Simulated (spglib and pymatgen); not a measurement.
Space group Pnma (No. 62); a = 9.7908 Å, b = 7.4126 Å, c = 13.0270 Å, α = 90.00°, β = 90.00°, γ = 90.00°

| atom | site | symmetry | x | y | z |
|---|---|---|---|---|---|
| Cs | 4c | .m. | 0.3634 | 0.2500 | 0.4051 |
| Cs | 4c | .m. | 0.0185 | 0.2500 | 0.6750 |
| Zn | 4c | .m. | 0.2662 | 0.2500 | 0.0784 |
| Cl | 4c | .m. | 0.4961 | 0.2500 | 0.0950 |
| Cl | 4c | .m. | 0.1844 | 0.2500 | 0.9149 |
| Cl | 8d | 1 | 0.1781 | 0.0009 | 0.1536 |

Question: How many optical modes are there at Γ, of which symmetry, and which show in IR and Raman spectra?

Answer: Point group mmm, 28 atoms in the primitive cell, 84 modes. Γ = 13Ag + 8B1g + 13B2g + 8B3g + 8Au + 13B1u + 8B2u + 13B3u. Acoustic: B1u + B2u + B3u. IR active: 12B1u + 7B2u + 12B3u. Raman active: 13Ag + 8B1g + 13B2g + 8B3g. Silent: 8Au. (Labels as in phonopy's character tables, standard setting.)

The structure is the DFT-relaxed one (GGA, GGA+U or r2SCAN) of Materials Project entry mp-540578. By spglib and pymatgen, symprec 0.01 Å.
